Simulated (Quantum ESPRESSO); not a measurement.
**Electric field gradients in Rb3YF6**

```
Rb3YF6
1.0
    0.00000     4.77180     4.77180
    4.77180     0.00000     4.77180
    4.77180     4.77180     0.00000
Rb Y F
3 1 6
Direct
  0.75000   0.75000   0.75000
  0.25000   0.25000   0.25000
  0.50000   0.50000   0.50000
  0.00000   0.00000   0.00000
  0.77399   0.22601   0.22601
  0.22601   0.77399   0.77399
  0.22601   0.77399   0.22601
  0.77399   0.22601   0.77399
  0.22601   0.22601   0.77399
  0.77399   0.77399   0.22601
```
The geometry is a computed Materials Project entry, not a measured one. It is Rb3YF6 in Fm-3m; whether this form has been observed was not checked. Stability against distortions was not tested. The run has no spin polarisation.

Principal values are ordered |Vxx| ≤ |Vyy| ≤ |Vzz|, η = (Vxx − Vyy)/Vzz, and C_Q = eQVzz/h is given by its size. Cores are frozen. Against all-electron runs on small test molecules, this scheme's |Vzz| missed by −6 to +4 % (−29 % in KF) on F.

Quadrupole moments taken as inputs (sizes, barn, from the tables of PySCF and pymatgen): ⁸⁵Rb 0.276.

Task: What do the calculations give at each independent site (field gradients by PBE PAW (JTH datasets; density from pw.x of a modified build of Quantum ESPRESSO, gradients reconstructed from it by a script), 22.5 Ha, k-mesh 4×4×4 through Γ)?

Result: 
```csv
site,site symmetry,Vzz (a.u.),η_Q,∣C_Q∣ (MHz)
"Rb1 (atoms 1, 2)",-43m,0,–,0 (⁸⁵Rb)
Rb2 (atom 3),m-3m,0,–,0 (⁸⁵Rb)
Y (atom 4),m-3m,0,–,–
"F (atoms 5, 6, 7, 8, 9, 10)",4mm,-0.072,0.00,–
```
